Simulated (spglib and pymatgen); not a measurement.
Space group R-3c, hexagonal axes (No. 167); a = b = 4.700 Å, c = 14.967 Å, α = β = 90.00°, γ = 120.00°

```json
[
 {"atom": "Fe", "site": "6b", "symmetry": "-3.", "x": "0.0000", "y": "0.0000", "z": "0.0000"},
 {"atom": "C", "site": "6a", "symmetry": "32", "x": "0.0000", "y": "0.0000", "z": "0.2500"},
 {"atom": "O", "site": "18e", "symmetry": ".2", "x": "0.2745", "y": "0.2745", "z": "0.7500"}
]
```

The cell is strained by -2 % along [010]; perpendicular directions and fractional coordinates are kept.

Question: What space group results, and how do the sites split?

Answer: Monoclinic, point group 2/m (order 4, from 12), Pearson symbol mS20. Geometry alone; nothing is said of energy. Sites in one of the equivalent settings:

Space group C2/c (No. 15); a = 8.1410 Å, b = 4.6062 Å, c = 5.6794 Å, α = 90.00°, β = 118.54°, γ = 90.00°

```tsv
atom	site	symmetry	x	y	z
Fe	4d	-1	0.2500	0.2500	0.5000
C	4e	2	0.5000	0.2500	0.2500
O	8f	1	0.1373	0.1127	0.7500
O	4e	2	0.0000	0.4755	0.2500
```

The structure is the DFT-relaxed one (GGA, GGA+U or r2SCAN) of Materials Project entry mp-18969. Analysis: spglib and pymatgen, 0.01 Å.
